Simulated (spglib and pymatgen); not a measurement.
# LaSi₂Ni₉ structure problem

```
CELL_PARAMETERS angstrom
     -4.93385     4.93385     3.10696
      4.93385    -4.93385     3.10696
      4.93385     4.93385    -3.10696
ATOMIC_POSITIONS crystal
  La 0.75000 0.25000 0.50000
  La 0.00000 0.00000 0.00000
  Si 0.87500 0.62500 0.25000
  Si 0.37500 0.62500 0.25000
  Si 0.37500 0.62500 0.75000
  Si 0.37500 0.12500 0.75000
  Ni 0.50000 0.50000 0.00000
  Ni 0.25000 0.75000 0.50000
  Ni 0.93898 0.76774 0.57880
  Ni 0.51774 0.43894 0.32876
  Ni 0.18894 0.36018 0.42120
  Ni 0.11018 0.18898 0.67124
  Ni 0.81102 0.88982 0.32876
  Ni 0.23226 0.06102 0.42120
  Ni 0.56106 0.48226 0.67124
  Ni 0.63982 0.81106 0.57880
  Ni 0.81102 0.48226 0.92120
  Ni 0.23226 0.81106 0.17124
  Ni 0.56106 0.88982 0.07880
  Ni 0.63982 0.06102 0.82876
  Ni 0.93898 0.36018 0.17124
  Ni 0.51774 0.18898 0.07880
  Ni 0.18894 0.76774 0.82876
  Ni 0.11018 0.43894 0.92120
```

Give the reciprocal lattice vectors (with 2π) and the volume of the Brillouin zone.

rows in 1/Å:
```
0.0000  0.6367  1.0111
0.6367  0.0000  1.0111
0.6367  0.6367  0.0000
```

Zone volume 0.8199 Å⁻³.

How many irreducible k-points remain of a Γ-centred 6×6×6 mesh, with time reversal?

30 of 216.

Coordinates from mp-1190732 of the Materials Project (computed, not measured). (spglib and pymatgen; tolerance 0.01 Å.)
